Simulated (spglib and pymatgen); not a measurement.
```cif
data_Ce2Fe2Sb4
_chemical_formula_sum 'Ce2 Fe2 Sb4'
_space_group_name_H-M_alt 'P4/nmm :1'
_space_group_IT_number 129
_space_group_name_Hall 'P 4ab 2ab -1ab'
_cell_length_a 4.33860
_cell_length_b 4.33860
_cell_length_c 9.64556
_cell_angle_alpha 90.000
_cell_angle_beta 90.000
_cell_angle_gamma 90.000
loop_
_space_group_symop_operation_xyz
  'x, y, z'
  '-y+1/2, x+1/2, z'
  '-x, -y, z'
  'y+1/2, -x+1/2, z'
  'x+1/2, -y+1/2, -z'
  '-y, -x, -z'
  '-x+1/2, y+1/2, -z'
  'y, x, -z'
  '-x+1/2, -y+1/2, -z'
  'y, -x, -z'
  'x+1/2, y+1/2, -z'
  '-y, x, -z'
  '-x, y, z'
  'y+1/2, x+1/2, z'
  'x, -y, z'
  '-y+1/2, -x+1/2, z'
loop_
_atom_site_label
_atom_site_type_symbol
_atom_site_symmetry_multiplicity
_atom_site_Wyckoff_symbol
_atom_site_fract_x
_atom_site_fract_y
_atom_site_fract_z
_atom_site_occupancy
Ce1 Ce 2 c 0.50000 0.00000 0.26577 1
Fe1 Fe 2 b 0.50000 0.50000 0.50000 1
Sb1 Sb 2 a 0.00000 0.00000 0.00000 1
Sb2 Sb 2 c 0.00000 0.50000 0.35848 1
```

**Question.** Which lines does a powder of this crystal give with Cu Kα radiation (λ = 1.54184 Å)?

**Answer.** Simulated powder pattern, Cu Kα, λ = 1.54184 Å (kinematic, ideal powder, no thermal factors, no anomalous dispersion; the 30 strongest lines at most, above 1 %, up to 2θ = 90°):

```csv
2θ (°),I/Imax (%),hkl
9.17,4.5,(001)
22.47,4.5,(101)
27.66,13,(102)
27.75,17,(003)
29.11,4.1,(110)
30.58,28,(111)
34.65,100,(112)
34.73,30,(103)
37.29,6.8,(004)
40.65,4.1,(113)
41.63,50,(200)
47.99,9.2,(114)
50.72,4.9,(212)
50.77,13,(203)
51.87,15,(105)
55.30,15,(213)
57.11,7.6,(204)
60.34,16,(220)
61.52,4.9,(106)
65.56,6.4,(116)
67.68,5.5,(223)
68.60,13,(215)
69.16,5.5,(311)
71.49,23,(312)
71.54,3.6,(303)
73.12,3.5,(224)
77.04,5.1,(216)
80.55,3.7,(314)
83.55,3.9,(305)
86.32,4.5,(323)
```

Structure: Materials Project mp-1079507, relaxed with DFT. Worked out with spglib and pymatgen to 0.01 Å.
